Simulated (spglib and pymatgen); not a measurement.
**La(SiRh)2 in I4/mmm**

Space group I4/mmm (No. 139); a = b = 4.1236 Å, c = 10.3461 Å, α = β = γ = 90.00°

```json
[
 {"atom": "La", "site": "2a", "symmetry": "4/mmm", "x": "0.0000", "y": "0.0000", "z": "0.0000"},
 {"atom": "Si", "site": "4e", "symmetry": "4mm", "x": "0.0000", "y": "0.0000", "z": "0.3703"},
 {"atom": "Rh", "site": "4d", "symmetry": "-4m2", "x": "0.0000", "y": "0.5000", "z": "0.2500"}
]
```

The cell is strained by +2 % along [111]; perpendicular directions and fractional coordinates are kept.

### Question
Give the symmetry of the changed crystal and its independent sites.

### Answer
Monoclinic, point group 2/m (order 4, from 16), Pearson symbol mS10. Geometry alone; nothing is said of energy. Sites in one of the equivalent settings:

Space group C2/m (No. 12); a = 5.860 Å, b = 5.832 Å, c = 5.970 Å, α = 90.00°, β = 118.42°, γ = 90.00°

| atom | site | symmetry | x | y | z |
|---|---|---|---|---|---|
| La | 2a | 2/m | 0.0000 | 0.0000 | 0.0000 |
| Si | 4i | m | 0.1297 | 0.5000 | 0.2595 |
| Rh | 4h | 2 | 0.5000 | 0.2500 | 0.5000 |

Coordinates from mp-5936 of the Materials Project (computed, not measured). Analysis: spglib and pymatgen, 0.01 Å.
